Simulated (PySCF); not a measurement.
Gas-phase reaction: 2 SiO2 + 2 SiH3 + H2 ⇌ 4 H2SiO

Method: PySCF energies (xtb for GFN2) plus ideal-gas RRHO corrections (1 bar). † marks an energy on the PBE0/def2-TZVP geometry and frequencies; other levels use their own. MP2 and CCSD(T) freeze the core. 6-31G* has spherical d functions here. Open shells (unrestricted): SiH3 (multiplicity 2); the rest are closed-shell singlets. GFN2 has no spin-polarisation term. H2SiO: computed as isolated molecules; such fragments, hydroxides, amides, oligomers or adducts are transient or little studied in the gas. MP2 isn't extrapolated to the basis-set limit; its ΔH°(298 K) is -197.6 kJ in def2-SVP and -218.4 kJ in def2-TZVPP. CCSD(T) isn't extrapolated to the basis-set limit; its ΔH°(298 K) is -210.5 kJ in def2-SVP and -228.2 kJ in def2-TZVPP. The harmonic model lacks anharmonicity and excited electronic states, which grow with temperature; levels with a mode under 35 cm⁻¹ are left out. Warning, large T1 diagnostic: H2SiO, SiO2 (CCSD(T)/def2-SVP†).

ΔH° and ΔS° at 298 K: CCSD(T)/def2-SVP† -210 kJ, -87 J/K; GFN2-xTB -463 kJ, -85 J/K; HF/6-31G* -196 kJ, -86 J/K; M06-2X/def2-TZVP† -222 kJ, -87 J/K; MP2/def2-SVP† -198 kJ, -87 J/K.

Q: With the heat capacities included, give log10 K (1 bar) at 500, 800, 1200, 1800, 2500 K from CCSD(T)/def2-SVP†, GFN2-xTB, HF/6-31G*, M06-2X/def2-TZVP†, MP2/def2-SVP†.

A: 
| T (K) | CCSD(T)/def2-SVP† | GFN2-xTB | HF/6-31G* | M06-2X/def2-TZVP† | MP2/def2-SVP† |
|---|---|---|---|---|---|
| 500 | 17.3 | 43.8 | 15.8 | 18.5 | 16.0 |
| 800 | 8.8 | 25.4 | 7.8 | 9.6 | 8.0 |
| 1200 | 4.1 | 15.2 | 3.3 | 4.6 | 3.5 |
| 1800 | 0.9 | 8.4 | 0.3 | 1.2 | 0.5 |
| 2500 | -0.8 | 4.6 | -1.3 | -0.6 | -1.1 |
